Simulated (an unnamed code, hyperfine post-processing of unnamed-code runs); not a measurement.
# HfVF6: paramagnetic NMR shifts, part 2 of 2

Wanted: contact shifts and dipolar anisotropies of 19F and 177Hf in paramagnetic HfVF6 at 320 K.

DFT, PBEsol+U, plane-wave PAW, default files, collinear spin, scalar-relativistic.

So far. Step 2 (All moments parallel): Spin density in the ac plane at fractional y = 0.247, with atoms of F within 0.2 Å of it.

**3. Spin flips (continued)**

The parallel state has -46588.7426 eV at zero smearing. Each flip reverses one ion with all its periodic images. It gives an energy and, by half the change of the contact field, the share of that set of ions in each shift at 320 K (ppm; atoms of one site can get unlike shares):

| atom reversed | energy (eV) | change (meV) | F | Hf |
| --- | --- | --- | --- | --- |
| V3 | -46588.7487 | -6.1 | -2910 / -59 | -12900 |

In mean-field theory Θ = ΔE (S + 1) / (6 S k_B): Θ = -20 K. Couplings between an ion and its own images are missing, and in this cell images lie no farther than 1.2 times the shortest distance between magnetic ions, so couplings that may matter are lost and this Θ is not relied on. Θ = 0 is used for the shifts.

**4. The ladder of functionals**

Spin transfer to the ligands hangs on how far the functional delocalises the open shell, so other levels show how much the fields depend on it.

Contact fields (T) with all moments parallel; times on 4 threads of Arm Neoverse V2, shared host. Each level takes the cutoff that its files ask for.

| level | moment (μB) | time | F | Hf |
| --- | --- | --- | --- | --- |
| PBEsol +U V 3.25 eV | 6.00 | 36 s | -0.849 | -7.36 |
| r2SCAN | 6.00 | 64 s | -0.135 | -8.18 |
| LDA +U V 4 eV | 6.00 | 27 s | -1.10 | -7.38 |

**5. From fields to shifts**

The shift is δ = B · g μB (S + 1) / (3 k_B (T − Θ)) with g = 2; at 320 K and Θ = 0 K one tesla gives 3499 ppm. The anisotropy is a sum over point dipoles on the V ions, scaled alike; on atoms bound to V, spin in their own p shell adds an anisotropy that this leaves out.

| site | nucleus | δ_iso (ppm) | with the calculated Θ | reduced anisotropy (ppm) | asymmetry |
| --- | --- | --- | --- | --- | --- |
| F | 19F | -2970 | -2800 | 2150 | 0.00 |
| Hf | 177Hf | -25700 | -24200 | 0.0 | 0.00 |

The reduced anisotropy is δ_zz − δ_iso, with zz the principal value farthest from δ_iso. The Weiss constant adds its own doubt: exchange couplings from semilocal functionals with a U can miss even their sign, and a Θ lower by 100 K would lower every shift by 24 %.

19F MAS at 11.7 T (468.9 MHz), 20 kHz, 320 K; contact and dipolar shift alone, no orbital or quadrupolar part; the isotropic lines and the strongest sidebands, 30 of 82 lines. NMR lines, with heights relative to the strongest:

| position (ppm) | label | intensity |
| --- | --- | --- |
| -4080.3 | F -26 | 30 |
| -4037.6 | F -25 | 63 |
| -3995.0 | F -24 | 97 |
| -3952.3 | F -23 | 100 |
| -3909.7 | F -22 | 85 |
| -3867.0 | F -21 | 76 |
| -3824.4 | F -20 | 53 |
| -3781.7 | F -19 | 34 |
| -3739.1 | F -18 | 26 |
| -3696.4 | F -17 | 22 |
| -3653.8 | F -16 | 33 |
| -3611.1 | F -15 | 37 |
| -3568.5 | F -14 | 43 |
| -3525.8 | F -13 | 32 |
| -3483.2 | F -12 | 26 |
| -3397.8 | F -10 | 26 |
| -3355.2 | F -9 | 29 |
| -3312.5 | F -8 | 32 |
| -3269.9 | F -7 | 22 |
| -3184.6 | F -5 | 22 |
| -3141.9 | F -4 | 27 |
| -3099.3 | F -3 | 26 |
| -3014.0 | F -1 | 20 |
| -2971.3 | F centre | 23 |
| -2928.7 | F +1 | 23 |
| -2800.7 | F +4 | 24 |
| -2758.1 | F +5 | 20 |
| -2672.8 | F +7 | 21 |
| -2630.1 | F +8 | 20 |
| -2502.2 | F +11 | 20 |

**6. A run that failed**

One trial run was spoilt on purpose (a value of the wrong type).

input.yaml reads:

```yaml
crystal:
  lattice:
    - [0.0, 8.042, 8.042]
    - [4.021, 0.0, 4.021]
    - [4.021, 4.021, 0.0]
  atoms:
    - { symbol: Hf, position: [0.0, 0.0, 0.0] }
    - { symbol: Hf, position: [0.5, 0.0, 0.0] }
    - { symbol: V, position: [0.25, 0.5, 0.5], spin: 3.0 }
    - { symbol: V, position: [0.75, 0.5, 0.5], spin: 3.0 }
    - { symbol: F, position: [0.3767210096, 0.2465587455, 0.7534404898] }
    - { symbol: F, position: [0.8767210096, 0.2465587455, 0.7534404898] }
    - { symbol: F, position: [0.1232789904, 0.7534412545, 0.2465595102] }
    - { symbol: F, position: [0.6232789904, 0.7534412545, 0.2465595102] }
    - { symbol: F, position: [0.1232789904, 0.7534412545, 0.7534412545] }
    - { symbol: F, position: [0.6232789904, 0.7534412545, 0.7534412545] }
    - { symbol: F, position: [0.3767210096, 0.2465587455, 0.2465587455] }
    - { symbol: F, position: [0.8767210096, 0.2465587455, 0.2465587455] }
    - { symbol: F, position: [0.3767210096, 0.7534404898, 0.2465587455] }
    - { symbol: F, position: [0.8767210096, 0.7534404898, 0.2465587455] }
    - { symbol: F, position: [0.1232789904, 0.2465595102, 0.7534412545] }
    - { symbol: F, position: [0.6232789904, 0.2465595102, 0.7534412545] }
magnetization:
  spin_polarized: true
kpoints:
  mp_grid: { grid: [5, 5, 5] }
scf:
  lower_state_search: "off"
  occupations: { method: fermi_dirac, width: 0.02 }
  max_iter: 75
hamiltonian:
  xc: pbesol
  hubbard: [{ species: V, l: d, u_eff: 3.25 }]
output:
  efg:
    contact_densities: true
    quadrupole_moments_barn: { Hf: 3.365, V: -0.052 }
  forces: true
accuracy: 2.5
```

Run with:

```bash
$ dft run input.yaml --threads 4 --pin off --max-ram 8192MiB --backend cpu --events-out ev --progress --plain --runs-dir out
```

What it wrote:

```text
Error: YAML parse error: error: line 39 column 1: unknown variant `2.5`, expected one of low, medium, high
  --> <input>:39:1
   |
37 |     quadrupole_moments_barn: { Hf: 3.365, V: -0.052 }
38 |   forces: true
39 | accuracy: 2.5
   | ^ unknown variant `2.5`, expected one of low, medium, high
40 | checkpoint: { write: ck, compress: false, write_wavefunctions: fa…
   |
```

It took 0.02 s on 4 threads of Arm Neoverse V2, shared host; peak memory 0.023 GiB.

The program refused it. It gives no fields.

**7. What came out**

```json
{
 "spin of V": "1.50",
 "Weiss constant, mean field (rough, not used)": "-20 K",
 "19F contact shift at 320 K, Θ = 0 K": "-2970 ppm",
 "177Hf contact shift at 320 K, Θ = 0 K": "-25700 ppm"
}
```

What this shows: At 320 K the V moments shift 19F on F by -2970 ppm and 177Hf on Hf by -25700 ppm, scaled with a pure Curie law. No measured Weiss constant is at hand, and the one from single flips is too rough to scale with, so the shifts are given for a pure Curie law; each 30 K of Θ would move them by about 9 %. The flip reverses only 6 of the 12 nearest couplings; if all are alike and farther ones are small, Θ would be near -39 K, and at 320 K every shift would be 0.89 times the value at Θ = 0. The calculated Θ of -20 K would multiply them by 0.94. Over the levels shown that keep the moment, the field at F runs from -1.10 T (LDA +U V 4 eV) to -0.135 T (r2SCAN). 1 further run of this session (trial settings, or flips that did not finish) is not shown. All this holds only well above the ordering temperature and the strongest exchange, neither of which is computed. The orbital (chemical) shift and the pseudocontact shift from g anisotropy are not included. For anions bound to the magnetic ion the point-dipole anisotropy lacks the spin in their own p orbitals, and their lines are broad and relax fast. The dipole sum is for a spherical crystallite; bulk susceptibility, which broadens real lines, and quadrupolar couplings are left out.

[Logs are printed without paths, hosts, clocks, repeated set-up lines and the standing remarks that a program may print on its own settings, such as how far it seeks lower states.]

[Hosts, paths, dates, database ids (printed as entryN), source tags and the programs' standing remarks are cut or masked in the printed files.]
